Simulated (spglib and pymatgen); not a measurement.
Simulated powder pattern, Cu Kα1, λ = 1.54056 Å (kinematic, ideal powder, no thermal factors, no anomalous dispersion; the 14 strongest lines at most, above 1 %, up to 2θ = 90°):

| 2θ (°) | I/Imax (%) |
|---|---|
| 31.16 | 45 |
| 31.66 | 100 |
| 31.68 | 99 |
| 31.84 | 50 |
| 45.15 | 50 |
| 45.63 | 29 |
| 55.76 | 12 |
| 55.78 | 13 |
| 56.29 | 19 |
| 56.60 | 22 |
| 56.65 | 23 |
| 56.69 | 12 |
| 66.12 | 13 |
| 66.17 | 17 |

Problem. Pick the candidate that matches the pattern.
A. SrPrNiRuO6, Pc (No. 7), a = 5.5775 Å, b = 5.6555 Å, c = 9.6639 Å, α = γ = 90.00°, β = 125.18°
B. SrPrMgRuO6, Pc (No. 7), a = 5.6019 Å, b = 5.6784 Å, c = 9.6914 Å, α = γ = 90.00°, β = 125.14°
C. SrPrZnRuO6, Pc (No. 7), a = 5.6161 Å, b = 5.7352 Å, c = 9.7250 Å, α = γ = 90.00°, β = 125.21°
D. SrPrFeRuO6, Pc (No. 7), a = 5.5975 Å, b = 5.6436 Å, c = 9.7014 Å, α = γ = 90.00°, β = 125.21°

Solution. C, SrPrZnRuO6, Pc (No. 7), a = 5.6161 Å, b = 5.7352 Å, c = 9.7250 Å, α = γ = 90.00°, β = 125.21°

Other candidates: SrPrFeRuO6, DFT-relaxed, Materials Project mp-1218067; SrPrMgRuO6, DFT-relaxed, Materials Project mp-1218058; SrPrNiRuO6, DFT-relaxed, Materials Project mp-1218113.

Structure: Materials Project mp-1218068, relaxed with DFT. Analysis: spglib and pymatgen, 0.01 Å.
